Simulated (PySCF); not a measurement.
Gas-phase reaction: In(CH3)2NH2 + C4H8 (isobutene) → In(CH3)3.NH3 + C3H4 (propyne)

Method: PySCF energies plus ideal-gas RRHO corrections (1 bar). † marks an energy on the PBE0/def2-TZVP geometry and frequencies; other levels use their own. MP2 and CCSD(T) freeze the core. All species are closed-shell singlets. In: scalar-relativistic def2 core potential, no spin-orbit coupling. Adducts (In(CH3)3.NH3) have no counterpoise correction, and HF, PBE, BLYP, B3LYP and PBE0 lack dispersion. In(CH3)2NH2, In(CH3)3.NH3: computed as isolated molecules; such fragments, hydroxides, amides, oligomers or adducts are transient or little studied in the gas. MP2 isn't extrapolated to the basis-set limit. CCSD(T) isn't extrapolated to the basis-set limit.

PBE0/def2-TZVP gives ΔH°(298 K) = 136 kJ.

Task: What do CCSD(T)/def2-SVP†, PBE0/def2-SVP†, MP2/def2-TZVPP† give?

Result: CCSD(T)/def2-SVP†: 113 kJ; PBE0/def2-SVP†: 136 kJ; MP2/def2-TZVPP†: 109 kJ. For scale, ΔH°(298 K) is 136 kJ at this level, 119 kJ at ωB97M-V/def2-TZVP†, and runs from 108 to 151 kJ over the 14 levels computed († marks an energy on the PBE0/def2-TZVP geometry).
